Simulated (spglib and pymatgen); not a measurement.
## Li2MnSnS4 in Pna2₁

```cif
data_Li8Mn4S16Sn4
_chemical_formula_sum 'Li8 Mn4 Sn4 S16'
_space_group_name_H-M_alt 'Pna21'
_space_group_IT_number 33
_space_group_name_Hall 'P 2c -2n'
_cell_length_a 13.66477
_cell_length_b 7.97614
_cell_length_c 6.42421
_cell_angle_alpha 90.000
_cell_angle_beta 90.000
_cell_angle_gamma 90.000
loop_
_atom_site_label
_atom_site_type_symbol
_atom_site_symmetry_multiplicity
_atom_site_Wyckoff_symbol
_atom_site_fract_x
_atom_site_fract_y
_atom_site_fract_z
_atom_site_occupancy
Li1 Li 4 a 0.16460 0.49940 0.13880 1
Li2 Li 4 a 0.42040 0.24530 0.14080 1
Mn1 Mn 4 a 0.16570 0.99290 0.13620 1
Sn1 Sn 4 a 0.08580 0.24360 0.63560 1
S1 S 4 a 0.08000 0.74840 0.25970 1
S2 S 4 a 0.08920 0.24430 0.26070 1
S3 S 4 a 0.33270 0.49650 0.26110 1
S4 S 4 a 0.16730 0.49190 0.75910 1
```

Question: Decompose the zone-centre vibrations into irreducible representations and say which are IR or Raman active.

Answer: Point group mm2, 32 atoms in the primitive cell, 96 modes. Γ = 24A1 + 24A2 + 24B1 + 24B2. Acoustic: A1 + B1 + B2. IR active: 23A1 + 23B1 + 23B2. Raman active: 23A1 + 24A2 + 23B1 + 23B2. Silent: none. (Labels as in phonopy's character tables, standard setting.)

The structure is the DFT-relaxed one (GGA, GGA+U or r2SCAN) of Materials Project entry mp-1195603. By spglib and pymatgen, symprec 0.01 Å.
